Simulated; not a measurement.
A user runs the unnamed code on YbSiPt (Pnma, 12 atoms in the cell) and asks whether the run is sound. The aim is a self-consistent single point with DFT, LDA (PW92), plane waves, default PAW files made with PBE.

The input file:

Input for the unnamed code:
```yaml
crystal:
  lattice:
    - [6.997335, 0.000000, 0.000000]
    - [0.000000, 4.308107, 0.000000]
    - [0.000000, 0.000000, 7.111769]
  atoms:
    - { symbol: Yb, position: [0.487850, 0.250000, 0.315230] }
    - { symbol: Yb, position: [0.512150, 0.750000, 0.684770] }
    - { symbol: Yb, position: [0.012150, 0.750000, 0.815230] }
    - { symbol: Yb, position: [0.987850, 0.250000, 0.184770] }
    - { symbol: Si, position: [0.832170, 0.250000, 0.577270] }
    - { symbol: Si, position: [0.167830, 0.750000, 0.422730] }
    - { symbol: Si, position: [0.667830, 0.750000, 0.077270] }
    - { symbol: Si, position: [0.332170, 0.250000, 0.922730] }
    - { symbol: Pt, position: [0.195850, 0.250000, 0.604990] }
    - { symbol: Pt, position: [0.804150, 0.750000, 0.395010] }
    - { symbol: Pt, position: [0.304150, 0.750000, 0.104990] }
    - { symbol: Pt, position: [0.695850, 0.250000, 0.895010] }
basis:
  ecutwfc: 170.0 eV
kpoints:
  mp_grid:
    grid: [3, 5, 3]
hamiltonian:
  xc: lda
  pseudopotentials:
    kind: paw
scf:
  occupations:
    method: cold
    width: 0.05 eV
output:
  forces: true
  eigenvalues: true
  stress: true
```

The program printed (abridged):

```
WARN basis.ecutwfc = 170 eV is below the records' recommended cutoff, and the density's cutoff is lower with it unless basis.ecutrho_ratio is high enough to …
   [... lines left out ...]
Crystal: 12 atoms, lattice volume = 214.386 Å³
Basis set: ecut = 170 eV, 1105 PW (Γ)
Bands: 111, of which v1, the nominal top of the filled ones, is band 92 counted from 1 (91 counted from 0)
Symmetry: 8 space group operations
Space group: Pnma (ITA 62), of the structure as read, at distance tolerance 6.0e-5 Å
k-points: 12 of 45
PAW frozen core: Yb, regenerated for the run's functional, and the local potential with it
PAW frozen core: Si, regenerated for the run's functional, and the local potential with it
PAW frozen core: Pt, regenerated for the run's functional, and the local potential with it
Initial density: superposition of atomic densities (chi_scale 0.1, normalization cell, long waves kept (reshape's long-wave potential 0.01 eV rms))
Initial wavefunctions: pseudopotential atomic-orbital guess
Eigensolver: davidson
Functional: x = slater, c = lda
SCF iter   1: F=—  HF=-105530.931631 eV  |F-HF|=—  |Δ(HF+E_count)|=         —  Δρ=2.62e-1  dr2=1.86e2  ethr=3.10e-3  ⟨swp⟩=5.2  Hψ=4344  notcnv=0  defer=33
all-band conjugate gradients solve this SCF's bands
preconditioner: auto → Kerker (q_TF=auto, 2.660 Å⁻¹)
SCF iter   2: F=—  HF=-105488.184577 eV  |F-HF|=—  |Δ(HF+E_count)|=    4.27e1  S|Δr|=    0.00e0  Δρ=1.50e-1  dr2=5.97e1  ethr=3.10e-3  ⟨swp⟩=2.0  Hψ=2718  notcnv=0  defer=150
   [... lines left out ...]
SCF iter   8: F=—  HF=-105461.972160 eV  |F-HF|=—  |Δ(HF+E_count)|=   1.15e-5  S|Δr|=    0.00e0  Δρ=3.87e-5  dr2=2.95e-6  ethr=2.25e-8  ⟨swp⟩=2.1  Hψ=1872  notcnv=0  defer=144
SCF iter   9: F=—  HF=-105461.972158 eV  |F-HF|=—  |Δ(HF+E_count)|=   1.43e-6  S|Δr|=    0.00e0  Δρ=6.57e-6  dr2=1.03e-7  ethr=1.60e-9  ⟨swp⟩=2.0  Hψ=1972  notcnv=0  defer=144
SCF iter  10: F=-105461.972158 eV  HF=-105461.972158 eV  |F-HF|=4.95e-10  |Δ(HF+E_count)|=   3.07e-8  S|Δr|=    0.00e0  Δρ=1.43e-6  dr2=3.90e-9  ethr=5.43e-11  ⟨swp⟩=9.4  Hψ=4894  notcnv=0
SCF 1 converged in 10 iterations: F = -105461.972158 eV  dr2 = 3.90e-9
Stability not checked (fill_not_monotonic)
Free energy (F): -105461.972158 eV
Internal energy: -105461.968627 eV  (E = F + TS)
E sigma→0 (E₀):  -105461.970981 eV
Entropy (-TS):   -0.003531 eV (-0.294 meV/atom)
Fermi energy:    16.238562 eV
--- Forces (eV/Å), atoms counted from 1 ---
  atom   1  Yb    -0.73800061     0.00000000    -0.75946548
  atom   2  Yb     0.73800061     0.00000000     0.75946548
  atom   3  Yb     0.73800061     0.00000000    -0.75946548
   [... lines left out ...]
  atom  12  Pt    -0.80225603     0.00000000     0.10051481
--- Stress (GPa, compression-positive) ---
       -3.523393       0.000000       0.000000
        0.000000       2.566670       0.000000
        0.000000       0.000000      -4.656109
  P = ⅓ Tr σ = -1.8709 GPa (-18.709 kbar)
  The stress holds the Pulay correction. Without it, at fixed plane waves, as pw.x and ABINIT print it: P = -575.8643 GPa
```

Task: Is anything amiss in this input, and did it matter?

Result: The run is not sound. The fault is a basis or grid far too coarse for these potentials. The error of an incomplete plane-wave basis or grid does not cancel at such settings. To fix it, restore the cutoff that the potentials need and check convergence. The run converged in 10 iterations without an error; against the sound input the free energy rises by 17.4 eV/atom, the pressure goes from -3.82 to -1.87 GPa and the largest force goes from 0.239 to 1.059 eV/Å. At a fixed set of plane waves, without the program's Pulay estimate, the pressure is -575.86 GPa against -3.86 GPa.

An input that runs soundly differs in these lines (not the only fix; some lines may just follow from the change or write a value another way):
```diff
-basis:
-  ecutwfc: 170.0 eV
```

With that input, the run converged in 11 iterations: free energy E − TS (on the zero of these files) -105670.6462 eV; Fermi level (on the code's own zero) 16.38 eV; pressure -3.82 GPa; largest force (vector length) 0.239 eV/Å (DFT, LDA (PW92), plane waves, default PAW files made with PBE).

On the sound input: the starting cell comes from a database of computed structures (which also holds hypothetical and non-ambient phases and stackings), without a prior relaxation at this level. Its lattice was rescaled by a random factor within 2.5 % of one. Spin-orbit coupling is off. Spin polarisation is off. With a pressure of about -4 GPa the cell is away from its equilibrium volume at this level. The unnamed code's pressure includes its estimate of the finite-basis (Pulay) stress.
